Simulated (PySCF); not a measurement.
C2H2, SMILES [C]=C (connectivity only; charge and spin as stated), neutral, multiplicity 1. The structure is a stationary point at PBE0-D3(BJ)/def2-TZVPD. The isomer is the one that the SMILES or the coordinates give; other isomers of the formula were not compared.

Calculation: PBE0-D3(BJ)/def2-TZVPD in PySCF.

Harmonic wavenumbers (cm⁻¹): 278, 749, 1201, 1728, 3136, 3220. Rotational constants (GHz): 283.6, 39.94, 35.01; symmetry number 2.

**Question.** Work out the zero-point energy and the ideal-gas rigid-rotor harmonic-oscillator thermochemistry at 298.15 K and 1 atm.

**Answer.** ZPE = ½ Σ hcν = ½ × 10311 cm⁻¹ = 61.68 kJ/mol. H − E(el) = 73.06 kJ/mol. Entropy in J/(mol K): translation 149.40, rotation 66.81, vibration 7.71, total 223.92. G − E(el) = 6.30 kJ/mol. Cp = 44.51 J/(mol K).
